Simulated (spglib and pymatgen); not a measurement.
This cell was written in a non-standard basis with a shifted origin.

```
CELL_PARAMETERS angstrom
      0.20522     3.44262     2.59055
     -5.53788    -1.31883     2.19132
      2.74628     0.01234     6.94778
ATOMIC_POSITIONS crystal
  Ag 0.68076 0.65275 0.97575
  Ag 0.18076 0.15275 0.47575
  F  0.68076 0.15275 0.47575
  F  0.93076 0.90275 0.72575
  F  0.43076 0.90275 0.22575
  F  0.93076 0.40275 0.72575
  F  0.18076 0.65275 0.97575
  F  0.43076 0.40275 0.22575
  K  0.68076 0.65275 0.47575
  K  0.18076 0.15275 0.97575
```

**Question.** What is the symmetry of this crystal? Give space group, standard cell and sites.

**Answer.** Cubic, point group m-3m, Pearson symbol cP5, cubic perovskite structure; the primitive cell holds 5 atoms. Sites, in one of the equivalent choices of origin:

Space group Pm-3m (No. 221); a = 4.3133 Å, b = 4.3133 Å, c = 4.3133 Å, α = 90.00°, β = 90.00°, γ = 90.00°

```
atom  site  symmetry       x       y       z
----  ----  --------  ------  ------  ------
K       1b      m-3m  0.5000  0.5000  0.5000
Ag      1a      m-3m  0.0000  0.0000  0.0000
F       3d    4/mm.m  0.0000  0.0000  0.5000
```

The structure is the DFT-relaxed one (GGA, GGA+U or r2SCAN) of Materials Project entry mp-13819. Worked out with spglib and pymatgen to 0.01 Å.
